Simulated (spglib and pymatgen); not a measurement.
```yaml
crystal:
  lattice:
    - [7.07735, 0.00000, 0.00000]
    - [0.00000, 6.03593, 0.00000]
    - [0.00000, 0.00000, 8.21665]
  atoms:
    - { symbol: Cr, position: [0.50000, 0.00000, 0.50000] }
    - { symbol: Cr, position: [0.00000, 0.00000, 0.00000] }
    - { symbol: Cr, position: [0.00000, 0.50000, 0.00000] }
    - { symbol: Cr, position: [0.50000, 0.50000, 0.50000] }
    - { symbol: B, position: [0.77708, 0.25000, 0.26488] }
    - { symbol: B, position: [0.22292, 0.75000, 0.73512] }
    - { symbol: B, position: [0.72292, 0.75000, 0.76488] }
    - { symbol: B, position: [0.27708, 0.25000, 0.23512] }
    - { symbol: Pb, position: [0.56374, 0.25000, 0.86391] }
    - { symbol: Pb, position: [0.43626, 0.75000, 0.13609] }
    - { symbol: Pb, position: [0.93626, 0.75000, 0.36391] }
    - { symbol: Pb, position: [0.06374, 0.25000, 0.63609] }
    - { symbol: O, position: [0.33080, 0.05048, 0.30524] }
    - { symbol: O, position: [0.66920, 0.94952, 0.69476] }
    - { symbol: O, position: [0.16920, 0.94952, 0.80524] }
    - { symbol: O, position: [0.83080, 0.05048, 0.19476] }
    - { symbol: O, position: [0.83080, 0.44952, 0.19476] }
    - { symbol: O, position: [0.16920, 0.55048, 0.80524] }
    - { symbol: O, position: [0.66920, 0.55048, 0.69476] }
    - { symbol: O, position: [0.33080, 0.44952, 0.30524] }
    - { symbol: O, position: [0.17091, 0.25000, 0.09147] }
    - { symbol: O, position: [0.82909, 0.75000, 0.90853] }
    - { symbol: O, position: [0.32909, 0.75000, 0.59147] }
    - { symbol: O, position: [0.67091, 0.25000, 0.40853] }
    - { symbol: O, position: [0.89611, 0.25000, 0.88050] }
    - { symbol: O, position: [0.10389, 0.75000, 0.11950] }
    - { symbol: O, position: [0.60389, 0.75000, 0.38050] }
    - { symbol: O, position: [0.39611, 0.25000, 0.61950] }
```

Problem. Convert this structure to an XYZ file.

Solution. 
```xyz
28
Lattice="7.0774 0.0000 0.0000 0.0000 6.0359 0.0000 0.0000 0.0000 8.2166" Properties=species:S:1:pos:R:3 pbc="T T T"
Cr     3.5387     0.0000     4.1083
Cr     0.0000     0.0000     0.0000
Cr     0.0000     3.0180     0.0000
Cr     3.5387     3.0180     4.1083
B      5.4997     1.5090     2.1764
B      1.5777     4.5269     6.0402
B      5.1164     4.5269     6.2848
B      1.9610     1.5090     1.9319
Pb     3.9898     1.5090     7.0984
Pb     3.0876     4.5269     1.1182
Pb     6.6262     4.5269     2.9901
Pb     0.4511     1.5090     5.2265
O      2.3412     0.3047     2.5081
O      4.7362     5.7312     5.7086
O      1.1975     5.7312     6.6164
O      5.8799     0.3047     1.6003
O      5.8799     2.7133     1.6003
O      1.1975     3.3227     6.6164
O      4.7362     3.3227     5.7086
O      2.3412     2.7133     2.5081
O      1.2096     1.5090     0.7516
O      5.8678     4.5269     7.4651
O      2.3291     4.5269     4.8599
O      4.7483     1.5090     3.3567
O      6.3421     1.5090     7.2348
O      0.7353     4.5269     0.9819
O      4.2739     4.5269     3.1264
O      2.8034     1.5090     5.0902
```

The structure is the DFT-relaxed one (GGA, GGA+U or r2SCAN) of Materials Project entry mp-21100. Worked out with spglib and pymatgen to 0.01 Å.
